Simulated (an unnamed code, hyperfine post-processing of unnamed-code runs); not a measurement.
# Reading the 7Li spectrum of LiMnAsO5

Calculated values: DFT, r2SCAN, plane-wave PAW, default files (PAW set soft_2), collinear spin, scalar-relativistic (unnamed code), contact and point-dipole shifts scaled to 340 K with Θ = 0 K (a pure Curie law); spin-only moments, above the ordering temperature.

```
As Mn O Li
1.0
     5.29349    0.00000    0.00000
    -1.22918    5.30818    0.00000
    -1.91170   -2.41992    6.34617
As Mn O Li
2 2 10 2
Direct
  0.68770 0.83987 0.24276
  0.31230 0.16013 0.75724
  0.00000 0.50000 0.50000
  0.00000 0.50000 0.00000
  0.09468 0.45546 0.25959
  0.90532 0.54454 0.74041
  0.07196 0.16495 0.87623
  0.92804 0.83505 0.12377
  0.25489 0.30640 0.57106
  0.74511 0.69360 0.42894
  0.30800 0.84047 0.64080
  0.69200 0.15953 0.35920
  0.62965 0.29648 0.94760
  0.37035 0.70352 0.05240
  0.28578 0.18864 0.26922
  0.71422 0.81136 0.73078
```

7Li MAS at 7.05 T (116.7 MHz), 40 kHz, 340 K; contact and dipolar shift alone, no orbital or quadrupolar part; lines under 1.5 % of the strongest are left out. NMR lines, with heights relative to the strongest:

```tsv
position (ppm)	intensity
464.1	13
807.0	100
1149.9	10
1492.7	2.6
```

**Question.** Which lines are isotropic ones rather than spinning sidebands, and which Li atoms give them?

Sidebands are spaced by 343 ppm (the spinning rate over the resonance of 116.7 MHz). An isotropic line need not be the tallest: it is the area-weighted centre of its own family of sidebands, and the one that stays put when the rate is changed. Isotropic shifts: 807 ppm for atom 15 and the 1 atom equivalent to it (4 Mn through links of 94 to 102° (2) and 113 to 117° (3)), reduced anisotropy 418 ppm.

Measured cost of this study's runs, whether or not they are used above (unnamed code, LiMnAsO5, 16 atoms), all on 4 threads of Intel Xeon Platinum 8259CL at 2.50GHz (Skylake/Cascade Lake), shared host:

| run | level | k-mesh | cutoff | runs | wall time |
| --- | --- | --- | --- | --- | --- |
| relaxation of atoms and fields at the nuclei | r2SCAN, spin-polarised | 4×4×3 | 500 eV | 1 | 2.5 min |
| SCF and fields at the nuclei | r2SCAN, spin-polarised | 5×5×4 | 500 eV | 3 | 84 to 89 s each |
| SCF and fields at the nuclei | r2SCAN+U, spin-polarised | 5×5×4 | 500 eV | 1 | 72 s |
| SCF and fields at the nuclei | LDA+U, spin-polarised | 5×5×4 | 420 eV | 1 | 41 s |
| SCF and fields at the nuclei (altered settings) | r2SCAN, spin-polarised | 5×5×4 | 500 eV | 2 | 74 to 81 s each |

[Logs are printed without paths, hosts, clocks, repeated set-up lines and the standing remarks that a program may print on its own settings, such as how far it seeks lower states.]

[Hosts, paths, dates, database ids (printed as entryN), source tags and the programs' standing remarks are cut or masked in the printed files.]
